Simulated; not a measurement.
An input for the program (KCl (Sylvite)):

```yaml
crystal:
  lattice:
    - [0.0, 3.14647, 3.14647]
    - [3.14647, 0.0, 3.14647]
    - [3.14647, 3.14647, 0.0]
  atoms:
    - { symbol: K, position: [0.0, 0.0, 0.0] }
    - { symbol: Cl, position: [0.5, 0.5, 0.5] }
kpoints:
  mp_grid: { grid: [10, 10, 10] }
hamiltonian:
  xc: pbe
scf:
  occupations: { method: fixed }
gw:
  n_empty_bands: 42
  ecut_chi: 110
  qp_bands: [v1, c1]
  qp_kpoints: []
  bse:
    transition_bands: [v3, c2]
    qp_source: scissors
    spin: singlet
    broadening: 0.05
    e_max: 10
    de: 0.1
    n_excitons: 8
    scissors: 2.755
```

```sh
dft run input.yaml --threads 3 --pin off --max-ram 92160MiB --backend cuda --events-out ev --progress --plain --runs-dir out --devices 1 --max-vram 13GiB
```

How long will it take on 1 × NVIDIA H100 80GB HBM3 (shared by 6 runs) with 3 threads of AMD EPYC 7R13 (Zen 3), shared host, and how much memory?

It took 43 s; on shared hardware allow 22 s to 87 s. Peak host memory was 1.7 GiB. The sizes that set the cost: 1243 plane waves a state, 47 irreducible k points, 50 bands summed, 169 plane waves in the screening, 6006 rows in the electron-hole matrix and 6 SCF cycles.

The kernel grows as the square of the matrix size, and full diagonalisation as its cube.

[Paths, hosts, dates, memory and timing lines, banners, echoed tables and standing remarks are left out of the program output.]

[Logs are printed without paths, hosts, clocks, repeated set-up lines and the standing remarks that a program may print on its own settings, such as how far it seeks lower states.]

[Runs of the session that timed out or met a known fault of the program may be left out.]

[Cells called generated may have been cut or substituted from an entry of the Crystallography Open Database or the Materials Project.]

[Hosts, paths, dates, database ids (printed as entryN), source tags and the programs' standing remarks are cut or masked in the printed files.]
